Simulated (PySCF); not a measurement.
Au(CNMe) (C2H3AuN), SMILES C[N+]#[C-]->[Au+], charge +1, multiplicity 1. The structure is a stationary point at PBE-D3(BJ)/def2-SVP. The spin state was assumed, not searched. The isomer is the one that the SMILES or the coordinates give; other isomers of the formula were not compared. The def2 effective core potentials stand for the cores of Au; spin–orbit coupling is left out.

Computed equilibrium geometry at PBE-D3(BJ)/def2-SVP (PySCF confirms it by a frequency run) as Cartesian coordinates in Å, and its point group:
point group C3v.
```xyz
7

Au     0.0000     0.0000    -0.7382
C      0.0000     0.0000     3.7562
N      0.0000     0.0000     2.3404
C      0.0000     0.0000     1.1735
H     -0.9069    -0.5236     4.1194
H      0.0000     1.0472     4.1194
H      0.9069    -0.5236     4.1194
```
Charge +1, spin multiplicity 1.
